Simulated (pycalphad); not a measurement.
CALPHAD calculation (pycalphad, COST 507 light-alloy database (1999)), 1 atm. No gas phase is included, though pure Zn would boil below 1177 °C. The data set is of 1999 and partly superseded. Diffusion is slow at the low end, where real alloys seldom reach equilibrium.

Molar enthalpy of Zn-92.9Cu (at.%) in equilibrium (SER reference):

| T (°C) | H (kJ/mol) | phases |
|---|---|---|
| 1177 | 43.15 | liquid |
| 1117 | 41.26 | liquid |
| 1097 | 40.63 | liquid |
| 1077 | 40.01 | liquid |
| 1057 | 36.91 | liquid + fcc |
| 1037 | 26.02 | fcc |
| 1017 | 25.43 | fcc |
| 997 | 24.83 | fcc |
| 937 | 23.06 | fcc |
| 877 | 21.29 | fcc |
| 817 | 19.54 | fcc |
| 757 | 17.81 | fcc |
| 697 | 16.08 | fcc |
| 637 | 14.37 | fcc |
| 577 | 12.67 | fcc |
| 517 | 10.99 | fcc |
| 457 | 9.33 | fcc |
| 397 | 7.68 | fcc |
| 337 | 6.06 | fcc |
| 277 | 4.45 | fcc |
| 217 | 2.87 | fcc |
| 157 | 1.31 | fcc |
| 97 | -0.22 | fcc |

Cooling from 1077 °C to 1037 °C, across the freezing range, releases 14.0 kJ/mol, or 220 J/g. The slope is 31 J/(mol K) in the liquid and 30 J/(mol K) just below the solidus, where it includes any heat of precipitation. Liquidus 1058 °C, solidus 1049 °C. Changes were sought between steps of 20 K, so a narrower field can be missed.
